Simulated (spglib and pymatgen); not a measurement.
AlTlF4: one structure

An unreduced description of a crystal follows.

```xyz
12
Lattice="1.3029 5.9646 3.9938 -3.7195 0.7084 3.3828 7.8090 7.0598 7.1077" Properties=species:S:1:pos:R:3 pbc="T T T"
Al     1.8219     7.3955     7.5401
Al     5.7264    10.9254    11.0940
F      3.2251     6.3363     7.0505
F      0.7314     6.4096     6.5475
F      2.9124     8.3814     8.5327
F      0.8396     2.5171     2.1152
F      4.6359     9.9395    10.1014
F      5.2208     5.6009     5.5884
F     -0.8842     2.4901     4.0359
F     -0.9921     4.8515     4.9789
Tl     1.7294     5.2763     4.0718
Tl     5.6339     8.8062     7.6257
```

Problem. Reduce this cell to its standard setting and name the space group.

Solution. Tetragonal, point group 4/mmm, Pearson symbol tI24; the primitive cell holds 12 atoms. Sites, in one of the equivalent choices of origin:

Space group I4/mcm (No. 140); a = 5.077 Å, b = 5.077 Å, c = 12.702 Å, α = 90.00°, β = 90.00°, γ = 90.00°

| atom | site | symmetry | x | y | z |
|---|---|---|---|---|---|
| Al | 4c | 4/m.. | 0.0000 | 0.0000 | 0.0000 |
| Tl | 4b | -42m | 0.0000 | 0.5000 | 0.2500 |
| F | 8f | 4.. | 0.0000 | 0.0000 | 0.1397 |
| F | 8h | m.2m | 0.2042 | 0.2958 | 0.0000 |

The structure is the DFT-relaxed one (GGA, GGA+U or r2SCAN) of Materials Project entry mp-557233. Analysis: spglib and pymatgen, 0.01 Å.
